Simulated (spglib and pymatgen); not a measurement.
# FeNi$_{3}$ structure problem

This cell was written in a non-standard basis with a shifted origin.

```yaml
crystal:
  lattice:
    - [1.76698, 1.76698, 3.53959]
    - [0.00000, 0.00000, 7.07918]
    - [0.00000, -3.53396, 7.07918]
  atoms:
    - { symbol: Fe, position: [0.09181, 0.00999, 0.02010] }
    - { symbol: Ni, position: [0.09181, 0.25999, 0.52010] }
    - { symbol: Ni, position: [0.09181, 0.75999, 0.52010] }
    - { symbol: Ni, position: [0.09181, 0.50999, 0.02010] }
```

Task: Reduce this cell to its standard setting and name the space group.

Result: Tetragonal, point group 4/mmm, Pearson symbol tI8; the primitive cell holds 4 atoms. Sites, in one of the equivalent choices of origin:

Space group I4/mmm (No. 139); a = b = 3.534 Å, c = 7.079 Å, α = β = γ = 90.00°

| atom | site | symmetry | x | y | z |
|---|---|---|---|---|---|
| Fe | 2a | 4/mmm | 0.0000 | 0.0000 | 0.0000 |
| Ni | 2b | 4/mmm | 0.0000 | 0.0000 | 0.5000 |
| Ni | 4d | -4m2 | 0.0000 | 0.5000 | 0.2500 |

Coordinates from mp-1007855 of the Materials Project (computed, not measured). Worked out with spglib and pymatgen to 0.01 Å.
